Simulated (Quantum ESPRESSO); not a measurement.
Rb3BiCl6 (Fm-3m) under strain

```
BiRb3Cl6
1.0
    0.00000     5.75181     5.75181
    5.75181     0.00000     5.75181
    5.75181     5.75181     0.00000
Rb Bi Cl
3 1 6
Direct
  0.75000   0.75000   0.75000
  0.25000   0.25000   0.25000
  0.50000   0.50000   0.50000
  0.00000   0.00000   0.00000
  0.76579   0.23421   0.23421
  0.23421   0.76579   0.76579
  0.23421   0.76579   0.23421
  0.76579   0.23421   0.76579
  0.23421   0.23421   0.76579
  0.76579   0.76579   0.23421
```
The geometry is a computed Materials Project entry, not a measured one. It is Rb3BiCl6 in Fm-3m; whether this form has been observed was not checked. Stability against distortions was not tested.

Isotropic strain: all lattice vectors are scaled together, so the volume changes by about three times as much; fractional positions kept.

Method: field gradients by a PBE PAW density (pw.x of a modified build of Quantum ESPRESSO, JTH datasets) with the all-electron reconstruction of Petrilli and co-workers, 25 Ha, k-mesh 4×4×4 through Γ. Values are those of the named site's first atom. Cores are frozen. Against all-electron runs on small test molecules, this scheme's |Vzz| missed by −3 to −9 % on Cl. Rb, Bi had no test against all-electron runs. Spin–orbit coupling is left out, a limit on Bi. Static lattice: thermal averaging is not included.

Unchanged cell: Vzz Cl (a.u.) = 0.806.

How do these values move along the path (lattice scale factor: 0.98, 1.02)?


| lattice scale factor | Vzz Cl (a.u.) |
|---|---|
| 0.98 | 0.713 |
| 1 | 0.806 |
| 1.02 | 0.893 |
